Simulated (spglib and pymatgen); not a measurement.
**LaInO$_{3}$ structure problem**

An unreduced description of a crystal follows.

```yaml
crystal:
  lattice:
    - [5.95376, 8.25418, 0.00000]
    - [5.95376, 8.25418, 5.73615]
    - [5.95376, 0.00000, -5.73615]
  atoms:
    - { symbol: In, position: [0.36477, 0.45340, 0.88853] }
    - { symbol: In, position: [0.36477, 0.95340, 0.88853] }
    - { symbol: In, position: [0.36477, 0.45340, 0.38853] }
    - { symbol: In, position: [0.36477, 0.95340, 0.38853] }
    - { symbol: La, position: [0.43458, 0.13359, 0.58466] }
    - { symbol: La, position: [0.29496, 0.77321, 0.19240] }
    - { symbol: La, position: [0.32684, 0.74133, 0.69240] }
    - { symbol: La, position: [0.40270, 0.16547, 0.08466] }
    - { symbol: O, position: [0.74092, 0.01654, 0.64770] }
    - { symbol: O, position: [0.38068, 0.49820, 0.62936] }
    - { symbol: O, position: [0.02536, 0.04281, 0.59263] }
    - { symbol: O, position: [0.79598, 0.27219, 0.09263] }
    - { symbol: O, position: [0.74578, 0.51168, 0.75078] }
    - { symbol: O, position: [0.13784, 0.11962, 0.25078] }
    - { symbol: O, position: [0.70418, 0.86399, 0.18443] }
    - { symbol: O, position: [0.93356, 0.63461, 0.68443] }
    - { symbol: O, position: [0.59170, 0.78718, 0.52628] }
    - { symbol: O, position: [0.98862, 0.89026, 0.12936] }
    - { symbol: O, position: [0.98376, 0.39512, 0.02628] }
    - { symbol: O, position: [0.34886, 0.40860, 0.14770] }
```

**Question.** What is the symmetry of this crystal? Give space group, standard cell and sites.

**Answer.** Orthorhombic, point group mmm, Pearson symbol oP20; the primitive cell holds 20 atoms. Sites, in one of the equivalent choices of origin:

Space group Pnma (No. 62); a = 5.9538 Å, b = 8.2542 Å, c = 5.7361 Å, α = β = γ = 90.00°

```csv
atom,site,symmetry,x,y,z
La,4c,.m.,0.4461,0.2500,0.4841
In,4b,-1,0.0000,0.0000,0.5000
O,4c,.m.,0.0459,0.2500,0.6147
O,8d,1,0.1985,0.0607,0.1960
```

Coordinates from mp-11623 of the Materials Project (computed, not measured). Worked out with spglib and pymatgen to 0.01 Å.
